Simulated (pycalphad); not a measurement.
Computed with pycalphad from the COST 507 light-alloy database (1999), at 1 atm. The data set is of 1999 and partly superseded. Amounts are mole fractions of atoms. Diffusion is slow at the low end, where real alloys seldom reach equilibrium.

### Question
Give the equilibrium state of Cu-4.17Mg (at.%) at 1125 K.

### Answer
FCC_A1, fraction 0.912, with 3.2 Mg at.%; LIQUID, fraction 0.088, with 14.6 Mg at.%.

### Question
Give the equilibrium state of Cu-4.17Mg (at.%) at 525 K.

### Answer
```
T = 525.00 K, P = 101325 Pa, N = 1 mol of atoms
G = -20663 J/mol, H = 4615 J/mol, S = 48.15 J/(mol K)  (SER reference)
chemical potentials (J/mol): Cu -19245, Mg -53236
phase             fraction      x(Cu)      x(Mg)
FCC_A1              0.9198     0.9835     0.0165
LAVES_C15           0.0802     0.6690     0.3310
```

Database names, with the compositions (at.%) that they take in these runs: LAVES_C15: Cu 67 Mg 32. FCC_A1 is fcc.
